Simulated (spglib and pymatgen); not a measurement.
Tl₄CrI₆: a form to analyse

Space group Cccm (No. 66); a = 12.985 Å, b = 13.526 Å, c = 9.952 Å, α = β = γ = 90.00°

```json
[
 {"atom": "Cr", "site": "4f", "symmetry": "..2/m", "x": "0.2500", "y": "0.2500", "z": "0.5000"},
 {"atom": "Tl", "site": "8g", "symmetry": "2..", "x": "0.3424", "y": "0.0000", "z": "0.2500"},
 {"atom": "Tl", "site": "8h", "symmetry": ".2.", "x": "0.0000", "y": "0.1432", "z": "0.2500"},
 {"atom": "I", "site": "8l", "symmetry": "..m", "x": "0.1639", "y": "0.0176", "z": "0.5000"},
 {"atom": "I", "site": "8l", "symmetry": "..m", "x": "0.0477", "y": "0.6778", "z": "0.0000"},
 {"atom": "I", "site": "8k", "symmetry": "..2", "x": "0.2500", "y": "0.2500", "z": "0.2239"}
]
```

### Question
Which lines does a powder of this crystal give with Fe Kα radiation (λ = 1.93735 Å)?

### Answer
Simulated powder pattern, Fe Kα, λ = 1.93735 Å (kinematic, ideal powder, no thermal factors, no anomalous dispersion; the 30 strongest lines at most, above 1 %, up to 2θ = 90°):

```
2θ (°)  d (Å)  I/Imax (%)    hkl
------  -----  ----------  -----
16.33   6.821         7.7  (111)
22.45   4.976          18  (002)
26.29   4.259         5.5  (130)
27.18   4.122          11  (310)
33.29   3.382         8.4  (040)
34.84   3.236         100  (132)
35.53   3.175         100  (312)
36.09   3.127         7.2  (113)
37.69   2.999          45  (240)
38.66   2.927          32  (420)
44.31   2.569          18  (242)
45.16   2.523         7.3  (422)
45.83   2.488          33  (004)
48.87   2.342         5.4  (440)
50.90   2.254         6.2  (060)
55.42   2.083          13  (352)
56.06   2.061          12  (620)
56.38   2.050          10  (532)
60.78   1.915          21  (244)
61.46   1.896          15  (424)
70.88   1.671         5.7  (064)
71.25   1.663          16  (372)
73.35   1.622         7.4  (732)
74.47   1.601         5.7  (082)
75.22   1.587         9.0  (624)
76.70   1.561         7.6  (660)
77.62   1.546          11  (136)
78.03   1.539          12  (316)
81.13   1.490         5.4  (662)
89.29   1.378         5.5  (912)
```

Structure: Materials Project mp-23391, relaxed with DFT. By spglib and pymatgen, symprec 0.01 Å.
